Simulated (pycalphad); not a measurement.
All values are pycalphad results on the COST 507 light-alloy database (1999) (1 atm), not direct measurements. These are 1990s assessments: newer ones move some temperatures and phases. Phase fractions are per mole of atoms.

Give the equilibrium state of Al-12.04Ta (wt.%) at 1475 K.

liquid, fraction 0.967, with 7.6 Ta wt.%; AL3M_D022, fraction 0.033, with 69.1 Ta wt.%.

Give the equilibrium state of Al-12.04Ta (wt.%) at 725 K.

fcc, fraction 0.921, with 0.11 Ta wt.%; AL3M_D022, fraction 0.079, with 69.1 Ta wt.%.

Database names, with the compositions (at.%) that they take in these runs: AL3M_D022: Al 75 Ta 25.
